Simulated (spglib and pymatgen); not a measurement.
Space group Pm-3m (No. 221); a = 3.627 Å, b = 3.627 Å, c = 3.627 Å, α = 90.00°, β = 90.00°, γ = 90.00°

| atom | site | symmetry | x | y | z |
|---|---|---|---|---|---|
| Ce | 1a | m-3m | 0.0000 | 0.0000 | 0.0000 |
| Zn | 1b | m-3m | 0.5000 | 0.5000 | 0.5000 |

Q: How many optical modes are there at Γ, of which symmetry, and which show in IR and Raman spectra?

A: Point group m-3m, 2 atoms in the primitive cell, 6 modes. Γ = 2T1u. Acoustic: T1u. IR active: T1u. Raman active: none. Silent: none. (Labels as in phonopy's character tables, standard setting.)

Structure: Materials Project mp-986, relaxed with DFT. Worked out with spglib and pymatgen to 0.01 Å.
